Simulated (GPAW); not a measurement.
Worked example: self-consistent single point of Li2Se (Fm-3m, 3 atoms in the cell) in GPAW.

Method of the run: PBE, GPAW PAW datasets PBE (gpaw-data 1.0.1) (plane waves; GPAW 25.7.0).

The change in words: lattice scaled by 0.98. Reference geometry:
```
CELL_PARAMETERS angstrom
      0.00000     2.97605     2.97605
      2.97605     0.00000     2.97605
      2.97605     2.97605     0.00000
ATOMIC_POSITIONS crystal
  Li 0.75000 0.75000 0.75000
  Li 0.25000 0.25000 0.25000
  Se 0.00000 0.00000 0.00000
```

Reference input (self-consistent single point, DFT PBE, plane waves, GPAW PAW datasets PBE (gpaw-data 1.0.1)): mode = pw; ecut = 600 eV; xc = PBE; kpts = 7 7 7; mesh shift (steps) = 0 0 0; occupations.name = fermi-dirac; occupations.width = 0.01 eV; nbands = -8; convergence.density = 1e-05 e/electron; convergence.bands = -6; symmetry.symmorphic = false; symmetry.tolerance = 0.0005. This run's input differs from it in these lines:

```diff
@@ -5,5 +5,5 @@
 atoms = Atoms(['Li', 'Li', 'Se'],
-              cell=[[0.000000, 2.976045, 2.976045],
-                    [2.976045, 0.000000, 2.976045],
-                    [2.976045, 2.976045, 0.000000]],
+              cell=[[0.000000, 2.916524, 2.916524],
+                    [2.916524, 0.000000, 2.916524],
+                    [2.916524, 2.916524, 0.000000]],
               scaled_positions=[[0.750000, 0.750000, 0.750000],
```

The program printed (abridged):

```
     iter     time        total  log10-change:
                         energy   eigst   dens
iter:   1 --:--:--   -11.095449   +0.27
iter:   2 --:--:--   -11.083732   -1.53  -1.01
iter:   3 --:--:--   -11.025447   -2.16  -1.03
iter:   4 --:--:--   -11.026096   -3.28  -1.58
iter:   5 --:--:--   -11.026065c  -2.95  -1.65
iter:   6 --:--:--   -11.025754c  -4.52  -2.51
iter:   7 --:--:--   -11.025796c  -5.03  -2.70
iter:   8 --:--:--   -11.025778c  -5.29  -2.73
iter:   9 --:--:--   -11.025778c  -7.07  -3.82
iter:  10 --:--:--   -11.025778c  -7.84c -3.85
iter:  11 --:--:--   -11.025778c  -7.46c -3.75
iter:  12 --:--:--   -11.025778c  -7.75c -4.25
iter:  13 --:--:--   -11.025778c  -9.05c -4.95
iter:  14 --:--:--   -11.025778c  -9.95c -4.94
iter:  15 --:--:--   -11.025778c -10.09c -4.94
iter:  16 --:--:--   -11.025778c  -9.76c -5.00c
Converged after 16 iterations.

Dipole moment: (-0.000000, 0.000000, 0.000000) |e|*Ang

Energy contributions relative to reference atoms: (reference = -66509.107771)

Kinetic:        +19.421907
Potential:      -18.044246
External:        +0.000000
XC:             -12.366202
Entropy (-ST):   -0.000000
Local:           -0.037237
SIC:             +0.000000
--------------------------
Free energy:    -11.025778
Extrapolated:   -11.025778

Showing only first 2 kpts
 Kpt  Band  Eigenvalues  Occupancy
  0     2      2.28335    2.00000
  0     3      2.28335    2.00000
  0     4      6.04458    0.00000
  0     5      7.94507    0.00000

  1     2      1.87380    2.00000
  1     3      1.87380    2.00000
  1     4      6.80977    0.00000
  1     5      8.08180    0.00000

Fermi level: 3.47115

Gap: 3.039 eV
Transition (v -> c):
   [... lines left out ...]
Direct gap: 3.761 eV
Transition at: (s=0, k=0, n=3, [0.00, 0.00, 0.00])
Energy (eV): -11.025778

Forces in eV/Ang:
  0 Li    0.00000   -0.00000    0.00000
  1 Li    0.00000   -0.00000    0.00000
  2 Se   -0.00000   -0.00000    0.00000

Stress tensor:
    -0.025440     0.000000     0.000000
     0.000000    -0.025440     0.000000
     0.000000     0.000000    -0.025440
Stress (GPa, Voigt): [-4.076 -4.076 -4.076  0.     0.     0.   ]
```

The run converged in 16 iterations. GPAW prints stress with tension positive. Against the reference run the free energy goes up by 17.2 meV/atom, the pressure goes from 1.38 to 4.08 GPa and the gap on the mesh goes from 3.090 to 3.039 eV.

The starting cell comes from a database of computed structures (which also holds hypothetical and non-ambient phases and stackings), without a prior relaxation at this level. For this run, on top of that: lattice scaled by 0.98. With a pressure of about 4 GPa the cell is away from its equilibrium volume at this level.
